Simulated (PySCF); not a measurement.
Constitutional and geometric isomers with formula C2H5NO. Gas-phase values, no solvent. One relaxed conformer stands for each flexible species; it need not be the lowest. Strings in code marks are SMILES.

These are PySCF 2.14.0 with PBE-D3(BJ)/def2-TZVP // B3LYP-D3(BJ)/def2-TZVP values and carry that method's errors. Delta-SCF ions had no search for a lower state. 

```
species                                                     LUMO (eV)  vertical ionisation energy (Delta-SCF) (eV)  HOMO–LUMO gap (eV)
----------------------------------------------------------  ---------  -------------------------------------------  ------------------
`C=NCO` (C–N–C–O torsion -130°, N–C–O–H torsion -47°)           -1.79                                            –                   …
`N1COC1`                                                            –                                            …                5.35
`CC(N)=O`                                                       -0.36                                         9.66                5.30
`C=C(N)O`                                                           …                                         8.34                4.96
`[H]/N=C(\C)O` (N–C–O–H torsion 0°)                             -0.43                                        10.22                5.95
`CNC=O` (C–N–C–O torsion 0°)                                    -0.41                                         9.66                5.42
`[H]/N=C\OC` (C–O–C–N torsion 0°)                               -0.55                                            …                5.90
`C(/C=N\[H])O` (N–C–C–O torsion -4°, C–C–O–H torsion -74°)      -1.26                                         9.63                   …
```

Question: Fill in the missing entries.

Answer: 
- `C=NCO` (C–N–C–O torsion -130°, N–C–O–H torsion -47°), HOMO–LUMO gap (eV): 4.46
- `N1COC1`, vertical ionisation energy (Delta-SCF) (eV): 8.75
- `C=C(N)O`, LUMO (eV): -0.03
- `[H]/N=C\OC` (C–O–C–N torsion 0°), vertical ionisation energy (Delta-SCF) (eV): 10.21
- `C(/C=N\[H])O` (N–C–C–O torsion -4°, C–C–O–H torsion -74°), HOMO–LUMO gap (eV): 4.81
